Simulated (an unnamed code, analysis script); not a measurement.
# From E(q) to J by hand: a free-standing square V monolayer, spacing 3.216 Å

Solve by hand for the leading couplings of a free-standing square V monolayer, spacing 3.216 Å from a few spiral energies, and test them on the rest.

Program: the unnamed code. Level of theory: LDA, PAW set soft_1. Results are calculated unless marked as measured.

### Step 1. Set-up

The cell holds 1 atom: 1 V. Cell: a = 3.216 Å, b = 3.216 Å, c = 14.000 Å, α = 90.0°, β = 90.0°, γ = 90.0°. An idealised lattice of chosen spacing, in vacuum. Vacuum lies along c.

### Step 2. One of the runs

input.yaml

```yaml
crystal:
  lattice:
    - [3.216, 0.0, 0.0]
    - [0.0, 3.216, 0.0]
    - [0.0, 0.0, 14.0]
  atoms:
    - { symbol: V, position: [0.0, 0.0, 0.5], spin: 3.31, spin_axis: [1.0, 0.0, 0.0] }
kpoints:
  mp_grid: { grid: [16, 16, 1] }
hamiltonian:
  xc: lda
  pseudopotentials: { kind: paw, paw: { folder: soft_1 }, xc_functional: pbe }
scf:
  occupations: { method: fermi_dirac, width: 0.05 }
  max_iter: 120
  convergence: { dr2_threshold: 1.0e-08 }
  lower_state_search: "off"
basis:
  ecutwfc: 420.0
magnetization:
  noncollinear: true
  spin_spiral: { q: [0.5, 0.5, 0.0] }
checkpoint:
  read: start
```

On the command line:

```bash
dft run input.yaml --threads 1 --pin off --max-ram 2048MiB --backend cpu --events-out ev --progress --plain --runs-dir out
```

Numbers of over 12 decimals in the logs are rounded to 6 here.

Log:

```text
Warning: checkpoint.read: spin treatment differs: saved collinear, current noncollinear; the saved charge density seeds this run and the saved magnetisation is carried along the axis that this deck's starting moments share; the saved density holds an absolute magnetisation of 4.0e0 μB; saved orbitals and DFT+U occupations are not carried; the saved PAW projector densities are carried along that axis
[...]
E_nonlocal   = 92.399146
  E_hartree    = 1897.210813
  E_xc         = -107.861833
  E_vxc        = -136.997408  (∫ρ·V_xc dr)
  E_paw        = -1077.239541  (= ΣΔE_a)
  E_vpaw       = -217.115177  (= ΣTr[D̂ρ^β])
  E_aug_tail   = 0.001011  (compensation charges beyond the density's cutoff)
  E_ewald      = 249.116598
  E_core_change = 0.346150  (= ΣΔE_core)
  E_smearing   = -0.071364  (= −TS)
  E_closure    = 0.000000  (closes the sum)
  Σ components = -2855.919658   (vs F -2855.919658, Δ=0.00e0)
[key lines of the parts left out:]
SCF converged after 12 iterations
Magnetization: |M| = 2.5839 μB,  M = (+2.5839, +0.0000, +0.0000) μB
Free energy (F): -2855.919658 eV
Fermi energy:    -2.136657 eV
```

Run time: 44 s. Hardware: 1 thread of Arm Neoverse V2, shared host; peak memory 0.83 GiB.

### Step 3. The energies

All runs are this input with another q; energies count from q = 0, for the one V atom of the cell, with the moments at 90° to the axis. The moment in the atom's sphere stays within 12 % of 3.31 μB.

| q (reciprocal lattice) | E(q) − E(0) (meV) |
| --- | --- |
| (0, 0.25, 0) | -21.86 |
| (0, 0.5, 0) | -27.03 |
| (0.25, 0.5, 0) | 26.94 |
| (0.5, 0.5, 0) | 123.93 |
| (0.375, 0.375, 0) | ? |
| (0.125, 0.125, 0) | -15.60 |

Wanted: the energy at q = (0.375, 0.375, 0).

### Step 4. The model

With E = −Σ J_ij e_i·e_j over ordered pairs of unit vectors, a spiral of cone angle θ has e_i·e_j = cos²θ + sin²θ cos(2π q·n) for atoms a lattice vector n apart. So E(q) − E(0) = sin²θ Σ_shells J_s c_s(q), with c_s(q) = Σ_n [1 − cos(2π q·n)] over the vectors of shell s; here sin²θ = 1.

The nearest 3 shells of V: 4 atoms at 3.22 Å, 4 atoms at 4.55 Å and 4 atoms at 6.43 Å.

| q | c_1 | c_2 | c_3 |
| --- | --- | --- | --- |
| (0, 0.25, 0) | 2 | 4 | 4 |
| (0, 0.5, 0) | 4 | 8 | 0 |
| (0.25, 0.5, 0) | 6 | 4 | 4 |
| (0.5, 0.5, 0) | 8 | 0 | 0 |
| (0.375, 0.375, 0) | 6.828 | 2 | 4 |
| (0.125, 0.125, 0) | 1.172 | 2 | 4 |

### Step 5. Solving for the couplings

3 wavevectors fix 3 couplings:

- 4 J_1 + 8 J_2 + 0 J_3 = -27.03 meV, at q = (0, 0.5, 0)
- 8 J_1 + 0 J_2 + 0 J_3 = 123.93 meV, at q = (0.5, 0.5, 0)
- 1.172 J_1 + 2 J_2 + 4 J_3 = -15.60 meV, at q = (0.125, 0.125, 0)

The solution is J_1 = 15.5 meV, J_2 = -11.1 meV and J_3 = -2.88 meV. The other points test it:

| q | from the model (meV) | computed (meV) |
| --- | --- | --- |
| (0, 0.25, 0) | -25.02 | -21.86 |
| (0.25, 0.5, 0) | 36.95 | 26.94 |

At the withheld point, 6.828 × (15.5) + 2 × (-11.1) + 4 × (-2.88) = 72.0 meV.

### Step 6. An ordering temperature

In mean field, classical unit spins order at k_BT = (2/3) J(q*), where J(q) = J(0) − Σ J_s c_s(q) and q* makes it largest. Here J(0) = 4 × (15.5) + 4 × (-11.1) + 4 × (-2.88) = 5.97 meV. On a grid of twelfths the sum Σ J_s c_s is lowest, -28.9 meV, at q* = (0, 0.333, 0) (or a point equivalent to it), so J(q*) = 34.86 meV. T = 2 × 34.86 / (3 × 0.08617) = 270 K.

### Step 7. What came out

```yaml
predicted_at_the_withheld_point: 72.0 meV
computed_there: 63.9 meV
j_1: 15.5 meV
j_2: -11.1 meV
j_3: -2.88 meV
mean_field_temperature_by_hand: 270 K
```

In words: The model predicts 72.0 meV at the withheld point, and the run gave 63.9 meV, a miss of 5.4 % of the energy range. The points that fix the couplings were chosen among well-conditioned sets, weighing the miss at the visible test points against simple coefficients; there 3 shells miss by up to 10 meV, 6.6 % of the range. That is too much: this solution does not describe the spirals, and its couplings and temperature are no more than a scale. No spiral was computed at q*, so the order and the temperature extrapolate the model. A least-squares fit of 3 shells to the points with a result, r.m.s. miss 3.9 meV, gives J_1 = 14.9, J_2 = -10.8 and J_3 = -3.46 meV and 257 K. In a sheet or chain isotropic couplings give no order above 0 K, so this temperature is only a scale. No spin–orbit coupling is included. Energies are free energies at a smearing of 0.05 eV, and with partly filled levels differences shift, at times strongly, as the smearing goes to zero. The cell was taken as built, with atoms unrelaxed. In doubt: the program's search for lower states was switched off, so a lower magnetic state than those reached may exist.

[Logs and program files are shortened in this print: banners, set-up blocks, solver, clock and traceback lines can be left out without a mark of their own.]

[Logs are printed without paths, hosts, clocks, repeated set-up lines and the standing remarks that a program may print on its own settings, such as how far it seeks lower states.]

[Hosts, paths, dates, database ids (printed as entryN), source tags and the programs' standing remarks are cut or masked in the printed files.]
